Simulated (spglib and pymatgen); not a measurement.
Space group I4/m (No. 87); a = b = 13.7700 Å, c = 6.4325 Å, α = β = γ = 90.00°

```
atom  site  symmetry       x       y       z
----  ----  --------  ------  ------  ------
K       4d      -4..  0.0000  0.5000  0.2500
K       8h       m..  0.2811  0.4118  0.0000
K       8h       m..  0.0913  0.2244  0.0000
Te      8h       m..  0.3449  0.1562  0.0000
Te      4e       4..  0.0000  0.0000  0.2203
```

Task: List all atoms of the conventional cell.

Result: 32 atoms, in fractional coordinates:

```json
[
 {"atom": "K", "x": "0.0000", "y": "0.5000", "z": "0.2500"},
 {"atom": "K", "x": "0.0000", "y": "0.5000", "z": "0.7500"},
 {"atom": "K", "x": "0.5000", "y": "0.0000", "z": "0.2500"},
 {"atom": "K", "x": "0.5000", "y": "0.0000", "z": "0.7500"},
 {"atom": "K", "x": "0.0882", "y": "0.7811", "z": "0.5000"},
 {"atom": "K", "x": "0.2189", "y": "0.0882", "z": "0.5000"},
 {"atom": "K", "x": "0.2811", "y": "0.4118", "z": "0.0000"},
 {"atom": "K", "x": "0.4118", "y": "0.7189", "z": "0.0000"},
 {"atom": "K", "x": "0.5882", "y": "0.2811", "z": "0.0000"},
 {"atom": "K", "x": "0.7189", "y": "0.5882", "z": "0.0000"},
 {"atom": "K", "x": "0.7811", "y": "0.9118", "z": "0.5000"},
 {"atom": "K", "x": "0.9118", "y": "0.2189", "z": "0.5000"},
 {"atom": "K", "x": "0.0913", "y": "0.2244", "z": "0.0000"},
 {"atom": "K", "x": "0.2244", "y": "0.9087", "z": "0.0000"},
 {"atom": "K", "x": "0.2756", "y": "0.5913", "z": "0.5000"},
 {"atom": "K", "x": "0.4087", "y": "0.2756", "z": "0.5000"},
 {"atom": "K", "x": "0.5913", "y": "0.7244", "z": "0.5000"},
 {"atom": "K", "x": "0.7244", "y": "0.4087", "z": "0.5000"},
 {"atom": "K", "x": "0.7756", "y": "0.0913", "z": "0.0000"},
 {"atom": "K", "x": "0.9087", "y": "0.7756", "z": "0.0000"},
 {"atom": "Te", "x": "0.1551", "y": "0.3438", "z": "0.5000"},
 {"atom": "Te", "x": "0.1562", "y": "0.6551", "z": "0.0000"},
 {"atom": "Te", "x": "0.3438", "y": "0.8449", "z": "0.5000"},
 {"atom": "Te", "x": "0.3449", "y": "0.1562", "z": "0.0000"},
 {"atom": "Te", "x": "0.6551", "y": "0.8438", "z": "0.0000"},
 {"atom": "Te", "x": "0.6562", "y": "0.1551", "z": "0.5000"},
 {"atom": "Te", "x": "0.8438", "y": "0.3449", "z": "0.0000"},
 {"atom": "Te", "x": "0.8449", "y": "0.6562", "z": "0.5000"},
 {"atom": "Te", "x": "0.0000", "y": "0.0000", "z": "0.2203"},
 {"atom": "Te", "x": "0.0000", "y": "0.0000", "z": "0.7797"},
 {"atom": "Te", "x": "0.5000", "y": "0.5000", "z": "0.2797"},
 {"atom": "Te", "x": "0.5000", "y": "0.5000", "z": "0.7203"}
]
```

Coordinates from mp-644 of the Materials Project (computed, not measured). (spglib and pymatgen; tolerance 0.01 Å.)
